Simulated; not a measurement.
Breaking a bond: HF, singlet.

Levels: CASSCF(8,5)/def2-SVP; RCCSD = CCSD on RHF/def2-SVP, frozen core.

The active space was taken from AVAS on the full valence shells. The lowest solution found at each distance is kept, so the active orbitals can change their character along the curve. Natural occupation numbers of the active orbitals and the T1 diagnostic of RCCSD:

```csv
R / Å,occupations,T1
0.74,2.00 2.00 2.00 1.99 0.01,0.004
0.78,2.00 2.00 2.00 1.99 0.01,0.004
0.84,2.00 2.00 2.00 1.99 0.02,0.005
0.86,2.00 2.00 2.00 1.98 0.02,0.005
0.89,2.00 2.00 2.00 1.98 0.02,0.005
0.92,2.00 2.00 2.00 1.98 0.02,0.006
0.95,2.00 2.00 2.00 1.98 0.02,0.006
0.96,2.00 2.00 2.00 1.98 0.02,0.006
1.03,2.00 2.00 2.00 1.97 0.03,0.008
1.08,2.00 2.00 2.00 1.96 0.04,0.009
1.14,2.00 2.00 2.00 1.95 0.05,0.010
1.25,2.00 2.00 2.00 1.93 0.07,0.013
1.40,2.00 2.00 2.00 1.88 0.12,0.018
1.48,2.00 2.00 2.00 1.84 0.16,0.022
1.65,2.00 2.00 2.00 1.74 0.26,—
1.85,2.00 2.00 2.00 1.61 0.39,—
2.02,2.00 2.00 2.00 1.49 0.51,—
2.28,2.00 2.00 2.00 1.33 0.67,—
2.48,2.00 2.00 2.00 1.24 0.76,—
2.75,2.00 2.00 2.00 1.15 0.85,—
3.23,2.00 2.00 2.00 1.07 0.93,—
3.63,2.00 2.00 2.00 1.03 0.97,—
```

A dash means that the run gave no value there, or that the column was ended at a point which the program doubted or which failed a test of continuity chosen for this set; such a test can also cut sound points.

The T1 diagnostic of CCSD on the restricted reference of RCCSD exceeds 0.045 at 1.85 to 3.63 Å.
